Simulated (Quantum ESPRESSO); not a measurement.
```
CELL_PARAMETERS angstrom
      0.00000     4.64928     4.64928
      4.64928     0.00000     4.64928
      4.64928     4.64928     0.00000
ATOMIC_POSITIONS crystal
  K  0.25000 0.25000 0.25000
  K  0.75000 0.75000 0.75000
  K  0.50000 0.50000 0.50000
  Lu 0.00000 0.00000 0.00000
  F  0.77268 0.22732 0.22732
  F  0.22732 0.77268 0.77268
  F  0.22732 0.77268 0.22732
  F  0.77268 0.22732 0.77268
  F  0.22732 0.22732 0.77268
  F  0.77268 0.77268 0.22732
```
The geometry is a computed Materials Project entry, not a measured one. It is K3LuF6 in Fm-3m; whether this form has been observed was not checked. Stability against distortions was not tested. Forces on the atoms reach 1.02 eV/Å at this level. The run has no spin polarisation.

A lattice sum over point charges, one formal value an element (K +1, Lu +3, F -1), with no Sternheimer factor, costs far less than a self-consistent run. Taken along the main axis of each site's self-consistent tensor, it gives:

```tsv
site	V along that axis, point charges (a.u.)
F (atoms 5, 6, 7, 8, 9, 10)	0.081
```

Q: How do the values of a PBE PAW density (pw.x of a modified build of Quantum ESPRESSO, JTH datasets) with the all-electron reconstruction of Petrilli and co-workers compare?

A: 
```
site  Vzz, PAW (a.u.)  PAW over point charges
----  ---------------  ----------------------
F               0.021                     0.3
```
  Cores are frozen. Against all-electron runs on small test molecules, this scheme's |Vzz| missed by −6 to +4 % (−29 % in KF) on F.
